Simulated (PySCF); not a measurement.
C2H8AsBO2, SMILES COB([AsH2])OC.

Geometry: r2SCAN-D4/def2-SVP. One conformer was computed; it need not be the lowest.

All values below come from PBE0/def2-TZVP (PySCF).

The molecule is in vacuum.

Q: Estimate the frontier levels, gap, dipole moment and polarisability. (An estimate is asked for; the answer gives what the named calculation found.)

A: 
```
Property                                                                                                        Value
---------------------------------------------------------------------------------------------  ----------------------
highest occupied level                                                                                       -7.09 eV
lowest empty level                                                                                            0.37 eV
orbital gap                                                                                                   7.46 eV
dipole moment                                                                                                  1.99 D
quadrupole, principal values (traceless, Buckingham form, about the centre of nuclear charge)  -3.99, -0.31, 4.30 D·Å
mean static polarisability                                                                      77.7 bohr³ (11.52 Å³)
polarisability, principal values                                                               63.0, 80.6, 89.7 bohr³
```
